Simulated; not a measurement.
Dissociation curve of BN, triplet.

Computed with: UKS-CAM-B3LYP = unrestricted CAM-B3LYP/def2-SVP; UKS-PBE = unrestricted PBE/def2-SVP run with an electronic-structure code; NEVPT2 = unnamed code with SC NEVPT2 on CASSCF(8,8)/def2-SVP, frozen core; NEVPT4(SD) = FIC NEVPT4(SD) on CASSCF(8,8)/def2-SVP, frozen core; MRCISD+Q = FIC MRCISD+Q on CASSCF(8,8)/def2-SVP, frozen core run with an electronic-structure code; FCI = full CI/def2-SVP, frozen core run with an electronic-structure code.

Cost and accuracy over the 10 points of the scan, with FCI as yardstick. Costs are rough ratios of core time on shared cores, each with its mean field (Kohn-Sham runs search longer for lower solutions than correlated ones do); the miss is the largest error against full CI of the curve after the mean shift, in mEh.

```
level          relative cost  largest error
-------------  -------------  -------------
UKS-CAM-B3LYP              1           12.7
UKS-PBE                    1            2.4
NEVPT2                     2            0.2
NEVPT4(SD)                 3            0.3
MRCISD+Q                   4            0.4
```

Costs within a factor of two of each other count as equal.

The scan ran from 1.05 to 5.31 Å; beyond the distances shown full CI changes its symmetry label. The unrestricted determinant behind UKS-CAM-B3LYP is spin-contaminated at 1.61 Å (<S²> up to 2.1, against 2.00 for a pure triplet).
